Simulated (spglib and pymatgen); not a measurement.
Space group I4/mmm (No. 139); a = b = 5.3759 Å, c = 7.2702 Å, α = β = γ = 90.00°

```
atom  site  symmetry       x       y       z
----  ----  --------  ------  ------  ------
La      2a     4/mmm  0.0000  0.0000  0.0000
Mg      2b     4/mmm  0.0000  0.0000  0.5000
Mg      4d      -4m2  0.0000  0.5000  0.2500
```

Question: List all atoms of the conventional cell.

Answer: 8 atoms, in fractional coordinates:

```
atom       x       y       z
----  ------  ------  ------
La    0.0000  0.0000  0.0000
La    0.5000  0.5000  0.5000
Mg    0.0000  0.0000  0.5000
Mg    0.5000  0.5000  0.0000
Mg    0.0000  0.5000  0.2500
Mg    0.0000  0.5000  0.7500
Mg    0.5000  0.0000  0.2500
Mg    0.5000  0.0000  0.7500
```

The structure is the DFT-relaxed one (GGA, GGA+U or r2SCAN) of Materials Project entry mp-1094174. Worked out with spglib and pymatgen to 0.01 Å.
